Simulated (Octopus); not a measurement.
Octopus 16.4 input:

```
CalculationMode = gs
UnitsOutput = eV_Angstrom
PseudopotentialSet = hgh_lda
XCFunctional = lda_x + lda_c_pw
Radius = 5*angstrom
Spacing = 0.184*angstrom
ExtraStates = 3
MaximumIter = 120
%Coordinates
 "Ga" | -0.0022*angstrom | -2.0805*angstrom | 0.0000*angstrom
 "As" | 2.2373*angstrom | -1.8427*angstrom | 0.0000*angstrom
 "Ga" | 1.3739*angstrom | 0.2373*angstrom | 0.0000*angstrom
 "As" | 0.0482*angstrom | 2.0578*angstrom | 0.0000*angstrom
 "Ga" | -1.3214*angstrom | 0.2701*angstrom | 0.0000*angstrom
 "As" | -2.2352*angstrom | -1.7883*angstrom | 0.0000*angstrom
%
```

Q: How many valence electrons does the run hold, and roughly how many grid points?

A: 24 electrons, about 180000 points.

Q: What occupied eigenvalues does it converge to?

A: -16.56, -15.55 (×2), -10.51, -9.86 (×2), -7.02 (×2), -6.84, -6.73, -5.39 (×2) eV.
